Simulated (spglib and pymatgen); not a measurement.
Space group C2/m (No. 12); a = 14.252 Å, b = 4.003 Å, c = 6.984 Å, α = 90.00°, β = 118.07°, γ = 90.00°

```tsv
atom	site	symmetry	x	y	z
Cr	2a	2/m	0.0000	0.0000	0.0000
Cr	4i	m	0.2593	0.0000	0.2772
Te	4i	m	0.3667	0.0000	0.0266
Te	4i	m	0.1226	0.0000	0.4522
```

Task: Do the factor-group analysis of the Γ-point phonons.

Result: Point group 2/m, 7 atoms in the primitive cell, 21 modes. Γ = 6Ag + 3Bg + 4Au + 8Bu. Acoustic: Au + 2Bu. IR active: 3Au + 6Bu. Raman active: 6Ag + 3Bg. Silent: none. (Labels as in phonopy's character tables, standard setting.)

The structure is the DFT-relaxed one (GGA, GGA+U or r2SCAN) of Materials Project entry mp-1078012. By spglib and pymatgen, symprec 0.01 Å.
